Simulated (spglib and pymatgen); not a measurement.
HoVO$_{4}$ in I4₁/a

Space group I4₁/a, origin choice 1 (No. 88); a = b = 5.0022 Å, c = 11.1069 Å, α = β = γ = 90.00°

```tsv
atom	site	symmetry	x	y	z
Ho	4a	-4..	0.0000	0.0000	0.0000
V	4b	-4..	0.0000	0.0000	0.5000
O	16f	1	0.2444	0.1477	0.1689
```

In the conventional cell, repeated periodically, the V atom at (0.0000, 0.0000, 0.5000) of the first cell is removed; no atom relaxes.

Q: Which space group has the crystal after this change?

A: Tetragonal, point group -4 (order 4, from 8), Pearson symbol tP23. (No energy is implied.) Sites in one of the equivalent settings:

Space group P-4 (No. 81); a = b = 5.0022 Å, c = 11.1069 Å, α = β = γ = 90.00°

```csv
atom,site,symmetry,x,y,z
Ho,2g,2..,0.0000,0.5000,0.2500
Ho,1a,-4..,0.0000,0.0000,0.0000
V,2g,2..,0.5000,0.0000,0.2500
V,1c,-4..,0.5000,0.5000,0.0000
O,4h,1,0.6477,0.2556,0.3311
O,4h,1,0.2444,0.6477,0.0811
O,4h,1,0.1477,0.2556,0.4189
O,4h,1,0.2444,0.1477,0.1689
Ho,1d,-4..,0.5000,0.5000,0.5000
```

Coordinates from mp-1095454 of the Materials Project (computed, not measured). (spglib and pymatgen; tolerance 0.01 Å.)
